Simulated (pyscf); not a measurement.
PySCF, gas phase, ωB97X-D3(BJ)/def2-SVP geometries.

Question: Estimate the classical barrier height and the reaction energy of H₂N–SiH(NH₂)–I + H₂S -> H₂N–SiH(NH₂)–SH + HI at ωB97M-D3(BJ)/def2-TZVP. The step runs on the singlet surface, breaks I–Si, H–S and forms S–Si, H–I; take the separated reactants as zero.

Answer: ΔE‡ = 0.84 eV, ΔE = +0.27 eV. Zero-point energy shifts the barrier by +0.09 eV. It is a four-centre exchange, with an imaginary mode of 135i cm⁻¹. On the product side the descent ends in a complex, 0.18 eV under the separated species and 0.60 eV under the saddle at ωB97X-D3(BJ)/def2-TZVP. One saddle was located; it need not be the lowest between these sides. Elements past Kr carry the def2 core potentials, without spin-orbit coupling.
